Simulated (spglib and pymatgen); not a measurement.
**CaCrF₅: one structure**

```cif
data_Ca4Cr4F20
_chemical_formula_sum 'Ca4 Cr4 F20'
_space_group_name_H-M_alt 'C2/c'
_space_group_IT_number 15
_space_group_name_Hall '-C 2yc'
_cell_length_a 8.98368
_cell_length_b 6.46012
_cell_length_c 7.53122
_cell_angle_alpha 90.000
_cell_angle_beta 114.918
_cell_angle_gamma 90.000
loop_
_atom_site_label
_atom_site_type_symbol
_atom_site_symmetry_multiplicity
_atom_site_Wyckoff_symbol
_atom_site_fract_x
_atom_site_fract_y
_atom_site_fract_z
_atom_site_occupancy
Ca1 Ca 4 e 0.00000 0.45474 0.25000 1
Cr1 Cr 4 a 0.00000 0.00000 0.00000 1
F1 F 8 f 0.22972 0.02070 0.61845 1
F2 F 4 e 0.00000 0.07506 0.25000 1
F3 F 8 f 0.48831 0.20660 0.02930 1
```

Problem. Treat the ions as point charges Ca +2, Cr +3, F -1: what are the Madelung potentials and the lattice sum per formula unit?

Solution. Ewald energy -97.76 eV per CaCrF5 (-9432 kJ/mol). Potentials: Ca (4e) -19.70 V, Cr (4a) -30.60 V, F (8f at 0.230, 0.021, 0.618) 11.97 V, F (4e) 15.06 V, F (8f at 0.488, 0.207, 0.029) 12.67 V (zero of potential: the cell average). This is the point-charge term alone, without repulsion, polarisation or covalency.

Structure: Materials Project mp-556748, relaxed with DFT. (spglib and pymatgen; tolerance 0.01 Å.)
